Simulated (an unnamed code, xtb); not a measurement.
Homolysis of single bonds, series formyl-X. Gas-phase values, no solvent. One relaxed conformer stands for each flexible species; it need not be the lowest. Strings in code marks are SMILES.

Quantity: homolytic bond dissociation enthalpy at 298 K (no spin–orbit term), in kcal/mol. Enthalpy corrections at 298 K come from GFN2-xTB frequencies (xtb).

A: C–N bond of `CN(C)C=O` (C–N–C–O torsion 0°), giving `C[N]C=O` (C–N–C–O torsion 35°) and `[CH3]`
B: C–C bond of `CC(=O)C=O` (O–C–C–O torsion 180°), giving `O=[C]C=O` and `[CH3]`
C: N–C bond of `NC=O`, giving `[CH]=O` and `[NH2]`
D: C–C bond of `CC(C)C=O` (C–C–C–O torsion 119°), giving `C[CH]C=O` (C–C–C–O torsion 180°) and `[CH3]`
E: C–C bond of `CCC=O` (C–C–C–O torsion 126°), giving `[CH2]C=O` and `[CH3]`
F: C–O bond of `O=CO` (O–C–O–H torsion 0°), giving `[CH]=O` and `[OH]`

Task: Order them by homolytic bond dissociation enthalpy at 298 K (no spin–orbit term) (lowest first) at the level frozen-core MP2/cc-pVTZ // PBE0-D3(BJ)/def2-TZVP (unnamed code).

Result: D (90.7 kcal/mol), B (92.8 kcal/mol), E (93.3 kcal/mol), C (104.1 kcal/mol), A (104.6 kcal/mol), F (115.6 kcal/mol)
